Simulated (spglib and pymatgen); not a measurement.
Space group P4₂/mnm (No. 136); a = 7.0982 Å, b = 7.0982 Å, c = 3.5390 Å, α = 90.00°, β = 90.00°, γ = 90.00°

```
atom  site  symmetry       x       y       z
----  ----  --------  ------  ------  ------
Yb      2b      m.mm  0.0000  0.0000  0.5000
Ni      8i       m..  0.0814  0.3323  0.0000
P       4g      m.2m  0.2770  0.2770  0.5000
```

Task: Generate every atomic position in the conventional cell.

Result: 14 atoms, in fractional coordinates:

```json
[
 {"atom": "Yb", "x": "0.0000", "y": "0.0000", "z": "0.5000"},
 {"atom": "Yb", "x": "0.5000", "y": "0.5000", "z": "0.0000"},
 {"atom": "Ni", "x": "0.0814", "y": "0.3323", "z": "0.0000"},
 {"atom": "Ni", "x": "0.1677", "y": "0.5814", "z": "0.5000"},
 {"atom": "Ni", "x": "0.3323", "y": "0.0814", "z": "0.0000"},
 {"atom": "Ni", "x": "0.4186", "y": "0.8323", "z": "0.5000"},
 {"atom": "Ni", "x": "0.5814", "y": "0.1677", "z": "0.5000"},
 {"atom": "Ni", "x": "0.6677", "y": "0.9186", "z": "0.0000"},
 {"atom": "Ni", "x": "0.8323", "y": "0.4186", "z": "0.5000"},
 {"atom": "Ni", "x": "0.9186", "y": "0.6677", "z": "0.0000"},
 {"atom": "P", "x": "0.2230", "y": "0.7770", "z": "0.0000"},
 {"atom": "P", "x": "0.2770", "y": "0.2770", "z": "0.5000"},
 {"atom": "P", "x": "0.7230", "y": "0.7230", "z": "0.5000"},
 {"atom": "P", "x": "0.7770", "y": "0.2230", "z": "0.0000"}
]
```

The structure is the DFT-relaxed one (GGA, GGA+U or r2SCAN) of Materials Project entry mp-16066. By spglib and pymatgen, symprec 0.01 Å.
